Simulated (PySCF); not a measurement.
Gas-phase reaction: 2 SnH2F2 → SnF3 + SnH3F + H

Computed with PySCF and rigid-rotor harmonic-oscillator thermochemistry at 1 bar. † marks an energy on the PBE0/def2-TZVP geometry and frequencies; other levels use their own. CCSD(T) freezes the core. Open shells (unrestricted): SnF3 (multiplicity 2), H (multiplicity 2); the rest are closed-shell singlets. B3LYP is the form with VWN-RPA correlation. Sn: scalar-relativistic def2 core potential, no spin-orbit coupling. SnH2F2, SnF3, SnH3F: computed as isolated molecules; such fragments, hydroxides, amides, oligomers or adducts are transient or little studied in the gas. CCSD(T) isn't extrapolated to the basis-set limit.

```csv
level,"ΔH°(298 K), kJ"
B3LYP/def2-TZVP†,(withheld)
BLYP/def2-TZVP†,286
CCSD(T)/def2-TZVPP†,322
PBE/def2-SVP,(withheld)
LDA/def2-TZVP†,328
```

Question: Some entries are withheld; supply them.

Answer: 
- B3LYP/def2-TZVP†, ΔH°(298 K), kJ: 303
- PBE/def2-SVP, ΔH°(298 K), kJ: 283
